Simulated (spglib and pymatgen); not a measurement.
Space group I4₁md (No. 109); a = b = 6.588 Å, c = 6.028 Å, α = β = γ = 90.00°

```csv
atom,site,symmetry,x,y,z
Ta,4a,2mm.,0.0000,0.0000,0.7604
Cr,4a,2mm.,0.0000,0.0000,0.2502
O,8b,.m.,0.1957,0.0000,0.4995
O,8b,.m.,0.0000,0.3012,0.2451
```

Q: Do the factor-group analysis of the Γ-point phonons.

A: Point group 4mm, 12 atoms in the primitive cell, 36 modes. Γ = 6A1 + 2A2 + 6B1 + 2B2 + 10E. Acoustic: A1 + E. IR active: 5A1 + 9E. Raman active: 5A1 + 6B1 + 2B2 + 9E. Silent: 2A2. (Labels as in phonopy's character tables, standard setting.)

The structure is the DFT-relaxed one (GGA, GGA+U or r2SCAN) of Materials Project entry mp-753467. Worked out with spglib and pymatgen to 0.01 Å.
